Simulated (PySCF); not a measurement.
Gas-phase reaction: CuBr + H = Cu + HBr

Energies from PySCF, thermal terms from the rigid-rotor harmonic-oscillator model, ideal gas at 1 bar. † marks an energy on the PBE0/def2-TZVP geometry and frequencies; other levels use their own. MP2 freezes the core. 6-31G* has spherical d functions here. Open shells (unrestricted): H (multiplicity 2), Cu (multiplicity 2); the rest are closed-shell singlets. B3LYP is the form with VWN-RPA correlation. Br, Cu: all electrons, no relativistic terms. MP2 isn't extrapolated to the basis-set limit; its ΔH°(298 K) is -10.2 kJ in def2-SVP and -29.9 kJ in def2-TZVPP. The harmonic model lacks anharmonicity and excited electronic states, which grow with temperature; levels with a mode under 35 cm⁻¹ are left out.

| level | ΔE electronic, kJ | ΔH°(298 K), kJ | ΔS°(298 K), J/K | ΔG°(1600 K), kJ |
|---|---|---|---|---|
| B3LYP/6-31G* | -25 | -13 | 3 | -9 |
| BLYP/def2-TZVP† | -80 | -67 | 2 | -60 |
| HF/6-31G* | 61 | 75 | 1 | 83 |
| MP2/def2-TZVPP† | -43 | -30 | 2 | -23 |
| PBE/def2-SVP | -28 | -16 | 2 | -10 |
| ωB97M-V/def2-TZVP† | -52 | -39 | 2 | -32 |
ΔH° is lowest at BLYP/def2-TZVP† and highest at HF/6-31G*. No reference value is set beside these.
